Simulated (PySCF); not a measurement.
Gas-phase reaction: 3 InCH3 + C3H6 (cyclic) = 3 InH3 + C6H6

Computed with PySCF and rigid-rotor harmonic-oscillator thermochemistry at 1 bar. † marks an energy on the PBE0/def2-TZVP geometry and frequencies; other levels use their own. MP2 freezes the core. All species are closed-shell singlets. B3LYP is the form with VWN-RPA correlation. In: scalar-relativistic def2 core potential, no spin-orbit coupling. InCH3, InH3: computed as isolated molecules; such fragments, hydroxides, amides, oligomers or adducts are transient or little studied in the gas. MP2 isn't extrapolated to the basis-set limit.

| level | ΔH°(298 K), kJ |
|---|---|
| B3LYP/def2-TZVP† | 169 |
| HF/def2-TZVP† | (withheld) |
| MP2/def2-SVP† | 95 |
| MP2/def2-TZVPP† | 171 |
| PBE/def2-SVP | (withheld) |
| r2SCAN/def2-TZVP† | (withheld) |
| LDA/def2-TZVP† | 99 |
| ωB97X-V/def2-TZVP† | (withheld) |

Task: Complete the blanks.

Result: 
- HF/def2-TZVP†, ΔH°(298 K), kJ: 106
- PBE/def2-SVP, ΔH°(298 K), kJ: 147
- r2SCAN/def2-TZVP†, ΔH°(298 K), kJ: 121
- ωB97X-V/def2-TZVP†, ΔH°(298 K), kJ: 111
